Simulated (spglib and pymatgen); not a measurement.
Space group P4/nmm, origin choice 1 (No. 129); a = 4.058 Å, b = 4.058 Å, c = 9.757 Å, α = 90.00°, β = 90.00°, γ = 90.00°

| atom | site | symmetry | x | y | z |
|---|---|---|---|---|---|
| Ho | 2c | 4mm | 0.0000 | 0.5000 | 0.2524 |
| Si | 2b | -4m2 | 0.5000 | 0.5000 | 0.5000 |
| Si | 2c | 4mm | 0.5000 | 0.0000 | 0.1305 |
| Ir | 2a | -4m2 | 0.0000 | 0.0000 | 0.0000 |
| Ir | 2c | 4mm | 0.5000 | 0.0000 | 0.3702 |

The cell is strained by -3 % along [110]; perpendicular directions and fractional coordinates are kept.

What space group results, and how do the sites split?

Orthorhombic, point group mmm (order 8, from 16), Pearson symbol oS20. Geometry alone; nothing is said of energy. Sites in one of the equivalent settings:

Space group Cmme (No. 67); a = 5.5669 Å, b = 5.7390 Å, c = 9.7568 Å, α = β = γ = 90.00°

```tsv
atom	site	symmetry	x	y	z
Ho	4g	mm2	0.0000	0.2500	0.2524
Si	4b	222	0.2500	0.5000	0.5000
Si	4g	mm2	0.0000	0.7500	0.1305
Ir	4a	222	0.2500	0.0000	0.0000
Ir	4g	mm2	0.0000	0.2500	0.6298
```

The structure is the DFT-relaxed one (GGA, GGA+U or r2SCAN) of Materials Project entry mp-1079197. Analysis: spglib and pymatgen, 0.01 Å.
